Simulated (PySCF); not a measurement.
Gas-phase reaction: 3 GaH(CH₃)₂ + C₆H₆ ⇌ 3 GaH + 3 C₄H₈ (isobutene)

Computed with PySCF and rigid-rotor harmonic-oscillator thermochemistry at 1 bar. † marks an energy on the PBE0/def2-TZVP geometry and frequencies; other levels use their own. CCSD(T) freezes the core. 6-31G* has spherical d functions here. All species are closed-shell singlets. B3LYP is the form with VWN-RPA correlation. Ga: all electrons, no relativistic terms. Methyl groups turn as free rotors in GaH(CH₃)₂. GaH(CH₃)₂, GaH: computed as isolated molecules; such fragments, hydroxides, amides, oligomers or adducts are transient or little studied in the gas. CCSD(T) isn't extrapolated to the basis-set limit. The harmonic model lacks anharmonicity and excited electronic states, which grow with temperature; levels with a mode under 35 cm⁻¹ are left out. Internal rotation in C₄H₈ (isobutene) is treated as a harmonic vibration of one conformer, which makes the entropy rough.

ΔH° and ΔS° at 298 K: B3LYP/6-31G* 310 kJ, 241 J/K; BLYP/def2-TZVP† 321 kJ, 241 J/K; CCSD(T)/def2-SVP† 359 kJ, 241 J/K.

Task: With the heat capacities included, give log10 K (1 bar) at 600, 800, 1400, 1600, 2500 K from B3LYP/6-31G*, BLYP/def2-TZVP†, CCSD(T)/def2-SVP†.

Result: 
```json
[
 {"T (K)": "600", "B3LYP/6-31G*": "-14.4", "BLYP/def2-TZVP†": "-15.4", "CCSD(T)/def2-SVP†": "-18.7"},
 {"T (K)": "800", "B3LYP/6-31G*": "-7.7", "BLYP/def2-TZVP†": "-8.4", "CCSD(T)/def2-SVP†": "-10.9"},
 {"T (K)": "1400", "B3LYP/6-31G*": "0.8", "BLYP/def2-TZVP†": "0.4", "CCSD(T)/def2-SVP†": "-1.0"},
 {"T (K)": "1600", "B3LYP/6-31G*": "2.3", "BLYP/def2-TZVP†": "1.9", "CCSD(T)/def2-SVP†": "0.6"},
 {"T (K)": "2500", "B3LYP/6-31G*": "5.9", "BLYP/def2-TZVP†": "5.6", "CCSD(T)/def2-SVP†": "4.8"}
]
```
